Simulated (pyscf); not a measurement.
Optimised with ωB97X-D3(BJ)/def2-SVP in PySCF. MP2 and CC: frozen core, UHF for open shells. ΔMP2 is the change of the MP2 total energy from the triple- to the quadruple-zeta basis.

Estimate by transition-state theory (the high-pressure limit) the rate constant of cyclic C₂H₄AlF (SMILES [F][Al]1[CH2][CH2]1) -> F–Al [singlet] + ethylene (H₂C=CH₂) (singlet surface; Al–C, Al–C broken, none formed) at 600 K, with CCSD(T)/def2-TZVPP + ΔMP2(QZVPP) energies (ideal gas, 1 atm, RRHO with modes under 100 cm⁻¹ raised to 100, one conformer, R ln 2 for chiral ones without a mode under 150 cm⁻¹; no tunnelling).

The electronic barrier is 23.3 kcal/mol and the thermal terms add -0.9, so ΔG‡ = 22.4 kcal/mol. With k_BT/h = 1.25e+13 s⁻¹ and RT = 1.192 kcal/mol, k = 9.0e+04 s⁻¹, a half-life of 7.7e-06 s through this channel alone. Wigner's tunnelling factor for 576i cm⁻¹ would be 1.08. A shift of 1 kcal/mol in the barrier changes k by a factor 2.3. cyclic C₂H₄AlF (SMILES [F][Al]1[CH2][CH2]1) lies 24.5 kcal/mol over its isomer H₂C=CH–AlH–F (electronic energy, ωB97M-D3(BJ)). This is the saddle that the search found; another between the same sides may lie lower. A restricted solution here is unstable towards spin polarisation, so biradical character is likely and single-reference numbers are less safe. The CCSD(T) − MP2 part came from the unnamed code, without density fitting, on the same reference.
